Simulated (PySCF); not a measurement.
Gas-phase reaction: SiCl₃ + 2 SiH₄ ⇌ 3 SiH₂Cl + H₂

Energies from PySCF, thermal terms from the rigid-rotor harmonic-oscillator model, ideal gas at 1 bar. † marks an energy on the PBE0/def2-TZVP geometry and frequencies; other levels use their own. Open shells (unrestricted): SiCl₃ (multiplicity 2), SiH₂Cl (multiplicity 2); the rest are closed-shell singlets. SiH₂Cl: computed as isolated molecules; such fragments, hydroxides, amides, oligomers or adducts are transient or little studied in the gas.

PBE0/def2-TZVP gives ΔH°(298 K) = 325 kJ.

**Question.** What do BLYP/def2-TZVP†, PBE0/def2-QZVP†, PBE/def2-SVP give?

**Answer.** BLYP/def2-TZVP†: 315 kJ; PBE0/def2-QZVP†: 324 kJ; PBE/def2-SVP: 334 kJ. For scale, ΔH°(298 K) is 325 kJ at this level, 356 kJ at ωB97M-V/def2-TZVP†, and runs from 269 to 367 kJ over the 20 levels computed († marks an energy on the PBE0/def2-TZVP geometry).
